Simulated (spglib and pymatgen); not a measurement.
TlBi3F10: a form to analyse

A powder of TlBi3F10 is cubic.

Simulated powder pattern, Cu Kα1, λ = 1.54056 Å (kinematic, ideal powder, no thermal factors, no anomalous dispersion; the 18 strongest lines at most, above 1 %, up to 2θ = 90°):

```
2θ (°)  I/Imax (%)
------  ----------
12.77          1.3
25.70          100
29.76           45
38.97          3.1
42.59           47
44.64          1.8
50.41           56
52.82           14
54.58          1.9
59.09          1.1
61.80          8.2
68.06           21
70.09           16
71.59          1.0
77.95           17
83.22          1.7
83.70           15
```

Assign Miller indices and find the cell.

Centring F, a = 11.999 Å, b = 11.999 Å, c = 11.999 Å, α = 90.00°, β = 90.00°, γ = 90.00°. Lines: 12.77° (111), 25.70° (222), 29.76° (400), 38.97° (333)+(511), 42.59° (440), 44.64° (531), 50.41° (622), 52.82° (444), 54.58° (551)+(711), 59.09° (731)+(553), 61.80° (800), 68.06° (662), 70.09° (840), 71.59° (911)+(753), 77.95° (844), 83.22° (951)+(773), 83.70° (10 2 2)+(666). The structure behind the pattern has space group Fm-3m (No. 225); the lines alone need not fix it.

Coordinates from mp-1208058 of the Materials Project (computed, not measured). Worked out with spglib and pymatgen to 0.01 Å.
